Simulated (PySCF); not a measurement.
Gas-phase reaction: 2 SnHCl + 2 OH = Sn(OH)₂ + SnH₂Cl₂

Energies from PySCF, thermal terms from the rigid-rotor harmonic-oscillator model, ideal gas at 1 bar. † marks an energy on the PBE0/def2-TZVP geometry and frequencies; other levels use their own. MP2 freezes the core. Open shells (unrestricted): OH (multiplicity 2); the rest are closed-shell singlets. Spin-orbit splitting is ignored; it lowers the true energy and changes the entropy of OH. B3LYP is the form with VWN-RPA correlation. Sn: scalar-relativistic def2 core potential, no spin-orbit coupling. SnHCl, Sn(OH)₂, SnH₂Cl₂: computed as isolated molecules; such fragments, hydroxides, amides, oligomers or adducts are transient or little studied in the gas. MP2 isn't extrapolated to the basis-set limit.

| level | ΔH°(298 K), kJ |
|---|---|
| B3LYP/def2-TZVP† | -626 |
| HF/def2-TZVP† | [?] |
| M06-2X/def2-TZVP† | [?] |
| MP2/def2-TZVPP† | -732 |
| PBE0/def2-QZVP† | -656 |
| PBE0/def2-SVP† | [?] |
| PBE0/def2-TZVP | [?] |
| r2SCAN/def2-TZVP† | -668 |
| LDA/def2-TZVP† | -824 |
| ωB97X-V/def2-TZVP† | -683 |

Task: Complete the blanks.

Result: 
- HF/def2-TZVP†, ΔH°(298 K), kJ: -436
- M06-2X/def2-TZVP†, ΔH°(298 K), kJ: -700
- PBE0/def2-SVP†, ΔH°(298 K), kJ: -633
- PBE0/def2-TZVP, ΔH°(298 K), kJ: -652
